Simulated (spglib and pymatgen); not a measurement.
```cif
data_B2F6Na4O8S2
_chemical_formula_sum 'Na4 B2 S2 O8 F6'
_space_group_name_H-M_alt 'P-1'
_space_group_IT_number 2
_space_group_name_Hall '-P 1'
_cell_length_a 6.70726
_cell_length_b 6.72522
_cell_length_c 6.73700
_cell_angle_alpha 84.358
_cell_angle_beta 66.333
_cell_angle_gamma 84.249
loop_
_atom_site_label
_atom_site_type_symbol
_atom_site_symmetry_multiplicity
_atom_site_Wyckoff_symbol
_atom_site_fract_x
_atom_site_fract_y
_atom_site_fract_z
_atom_site_occupancy
Na1 Na 2 i 0.27010 0.15430 0.61530 1
Na2 Na 2 i 0.27700 0.59580 0.23410 1
B1 B 2 i 0.16210 0.12470 0.14450 1
S1 S 2 i 0.77030 0.34940 0.27340 1
O1 O 2 i 0.97790 0.23870 0.10660 1
O2 O 2 i 0.65150 0.43660 0.14160 1
O3 O 2 i 0.15660 0.49970 0.63010 1
O4 O 2 i 0.65010 0.19850 0.44320 1
F1 F 2 i 0.23430 0.22690 0.27490 1
F2 F 2 i 0.09770 0.93240 0.25050 1
F3 F 2 i 0.32790 0.10110 0.93730 1
```

### Question
Do the factor-group analysis of the Γ-point phonons.

### Answer
Point group -1, 22 atoms in the primitive cell, 66 modes. Γ = 33Ag + 33Au. Acoustic: 3Au. IR active: 30Au. Raman active: 33Ag. Silent: none. (Labels as in phonopy's character tables, standard setting.)

The structure is the DFT-relaxed one (GGA, GGA+U or r2SCAN) of Materials Project entry mp-1191673. Analysis: spglib and pymatgen, 0.01 Å.
